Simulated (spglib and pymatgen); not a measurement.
```xyz
30
Lattice="-3.0522 4.3272 9.1644 3.0522 -4.3272 9.1644 3.0522 4.3272 -9.1644" Properties=species:S:1:pos:R:3 pbc="T T T"
Ba     0.0000     2.0217     9.1644
Ba     3.0522     2.3056     0.0000
Ba     0.0000     2.2493     2.9363
Ba     3.0522     2.0779     6.2281
Ba     0.0000     6.4052     2.9363
Ba     3.0522    -2.0779     6.2281
Dy     0.0000     0.0000     0.0000
Dy     0.0000     0.0000    12.3169
Dy     0.0000     0.0000     6.0118
Dy     0.0000     4.3272     0.0000
W      3.0522     0.0000     3.0389
W      0.0000     4.3272     6.1255
O      0.0000     6.5186     0.0000
O      0.0000     2.1359     0.0000
O      3.0522     1.9793     3.1086
O      0.0000     2.3480     6.0558
O      0.0000     2.3480    12.2729
O      3.0522     1.9793    -3.1086
O      1.5206     0.0000    10.8048
O      1.5316     4.3272    -1.6404
O      1.5316     4.3272     1.6404
O      1.5206     0.0000     7.5240
O      1.6506     0.0000     4.4044
O      1.4015     4.3272     4.7600
O      4.4537     0.0000     4.4044
O     -1.4015     4.3272     4.7600
O     -1.3954     4.3272     7.5203
O      4.4476     0.0000     1.6441
O      1.3954     4.3272     7.5203
O      1.6567     0.0000     1.6441
```

Q: What is the symmetry of this crystal? Give space group, standard cell and sites.

A: Orthorhombic, point group mmm, Pearson symbol oI60; the primitive cell holds 30 atoms. Sites, in one of the equivalent choices of origin:

Space group Immm (No. 71); a = 6.104 Å, b = 8.654 Å, c = 18.329 Å, α = β = γ = 90.00°

```
atom  site  symmetry       x       y       z
----  ----  --------  ------  ------  ------
Ba      4h       m2m  0.0000  0.2336  0.5000
Ba      8l       m..  0.0000  0.2599  0.1602
Dy      2a       mmm  0.0000  0.0000  0.0000
Dy      4i       mm2  0.0000  0.0000  0.3280
Dy      2d       mmm  0.0000  0.5000  0.0000
W       4j       mm2  0.5000  0.0000  0.1658
O       4g       m2m  0.0000  0.2468  0.0000
O       8l       m..  0.0000  0.2713  0.3304
O       8m       .m.  0.2491  0.0000  0.4105
O       8m       .m.  0.2704  0.0000  0.2403
O       8m       .m.  0.2714  0.0000  0.0897
```

Structure: Materials Project mp-1228348, relaxed with DFT. (spglib and pymatgen; tolerance 0.01 Å.)
